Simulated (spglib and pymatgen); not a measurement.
Film: Ca(CuO2)2, I4₁/a, origin choice 1 (No. 88), a = b = 5.7098 Å, c = 9.4142 Å, α = β = γ = 90.00°.

Substrate: TiO2, P4₂/mnm (No. 136), a = b = 4.5998 Å, c = 2.9592 Å, α = β = γ = 90.00°; face (100).

Problem. Find a small coincidence cell for low-index faces of Ca(CuO2)2 on TiO2 (100), and its misfit.

Solution. This is not unique; one that fits is lattice matching after Zur and McGill, cells up to 250 Å², about 3 % in length and 1 % in angle, strain as put on the film; geometry alone, chemistry at the interface ignored.

```json
[
 {"film face": "(001)", "film meshes": "none", "substrate meshes": "–", "area (Å²)": "–", "side 1 (Å)": "–", "side 2 (Å)": "–", "angle (°)": "–", "strain 1 (%)": "–", "strain 2 (%)": "–"},
 {"film face": "(100)", "film meshes": "none", "substrate meshes": "–", "area (Å²)": "–", "side 1 (Å)": "–", "side 2 (Å)": "–", "angle (°)": "–", "strain 1 (%)": "–", "strain 2 (%)": "–"},
 {"film face": "(110)", "film meshes": "3", "substrate meshes": "8", "area (Å²)": "108.9", "side 1 (Å)": "9.20", "side 2 (Å)": "12.70", "angle (°)": "68.8", "strain 1 (%)": "-2.3", "strain 2 (%)": "-2.3"},
 {"film face": "(101)", "film meshes": "6", "substrate meshes": "14", "area (Å²)": "190.6", "side 1 (Å)": "10.94", "side 2 (Å)": "17.42", "angle (°)": "89.1", "strain 1 (%)": "-0.6", "strain 2 (%)": "+1.7"}
]
```

TiO2: Structure: Materials Project mp-2657, relaxed with DFT.

Coordinates from mp-1047437 of the Materials Project (computed, not measured). (spglib and pymatgen; tolerance 0.01 Å.)
